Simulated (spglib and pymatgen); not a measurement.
## YScFe4 in F-43m

Space group F-43m (No. 216); a = b = c = 7.214 Å, α = β = γ = 90.00°

| atom | site | symmetry | x | y | z |
|---|---|---|---|---|---|
| Y | 4c | -43m | 0.2500 | 0.2500 | 0.2500 |
| Sc | 4b | -43m | 0.5000 | 0.5000 | 0.5000 |
| Fe | 16e | .3m | 0.8747 | 0.8747 | 0.8747 |

In the conventional cell, repeated periodically, the Sc atom at (0.5000, 0.5000, 0.5000) of the first cell is replaced by Y; no atom relaxes.

### Question
Give the symmetry of the changed crystal and its independent sites.

### Answer
Cubic, point group -43m (order 24, from 24), Pearson symbol cP24. (No energy is implied.) Sites in one of the equivalent settings:

Space group P-43m (No. 215); a = b = c = 7.214 Å, α = β = γ = 90.00°

```
atom  site  symmetry       x       y       z
----  ----  --------  ------  ------  ------
Y       4e       .3m  0.2500  0.2500  0.2500
Sc      3d     -42.m  0.0000  0.0000  0.5000
Fe     12i       ..m  0.3747  0.3747  0.8747
Fe      4e       .3m  0.8747  0.8747  0.8747
Y       1b      -43m  0.5000  0.5000  0.5000
```

Structure: Materials Project mp-1215942, relaxed with DFT. By spglib and pymatgen, symprec 0.01 Å.
